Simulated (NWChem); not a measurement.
Molecule: CH4Cl2OSi; SMILES C[Si](O)(Cl)Cl

```xyz
9

C      1.5755     0.0007     1.3314
Si     0.3534     0.0000    -0.0485
O      1.1671    -0.0003    -1.4787
Cl    -0.8789     1.6549     0.0577
Cl    -0.8786    -1.6550     0.0582
H      2.2116    -0.8950     1.2717
H      1.0609     0.0046     2.3030
H      2.2155     0.8934     1.2668
H      0.6521    -0.0030    -2.2917
```
Atoms are numbered in this order, from 1.

Program: NWChem. Pople sets run with spherical d functions. Structure relaxed at the PBE0/def2-SVP level.

### Question
Order these by “dipole (D)”, lowest first: Hartree-Fock/6-31G*; Hartree-Fock/6-31+G*; Hartree-Fock/STO-3G; Hartree-Fock/3-21G.

### Answer
Hartree-Fock/6-31+G* (1.17), Hartree-Fock/6-31G* (1.34), Hartree-Fock/3-21G (1.96), Hartree-Fock/STO-3G (2.43)
